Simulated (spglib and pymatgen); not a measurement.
CdHgTe2: one structure

Space group R3m, hexagonal axes (No. 160); a = b = 4.6473 Å, c = 22.7501 Å, α = β = 90.00°, γ = 120.00°

| atom | site | symmetry | x | y | z |
|---|---|---|---|---|---|
| Cd | 3a | 3m | 0.0000 | 0.0000 | 0.0002 |
| Hg | 3a | 3m | 0.0000 | 0.0000 | 0.5000 |
| Te | 3a | 3m | 0.0000 | 0.0000 | 0.8752 |
| Te | 3a | 3m | 0.0000 | 0.0000 | 0.3747 |

### Question
List the spots of the zero-order Laue zone for the beam along [1 -1 0].

### Answer
one of each Friedel pair, out to 0.86 1/Å (kinematic intensities, thin crystal, no double diffraction; above 0.5 % of the strongest):

| hkl | g (1/Å) | d (Å) | I (%) |
|---|---|---|---|
| 003 | 0.132 | 7.583 | 0.5 |
| 006 | 0.264 | 3.792 | 92 |
| 110 | 0.430 | 2.324 | 100 |
| 116 | 0.505 | 1.981 | 39 |
| 1 1 -6 | 0.505 | 1.981 | 39 |
| 0 0 18 | 0.791 | 1.264 | 15 |
| 220 | 0.861 | 1.162 | 26 |

Coordinates from mp-1226741 of the Materials Project (computed, not measured). By spglib and pymatgen, symprec 0.01 Å.
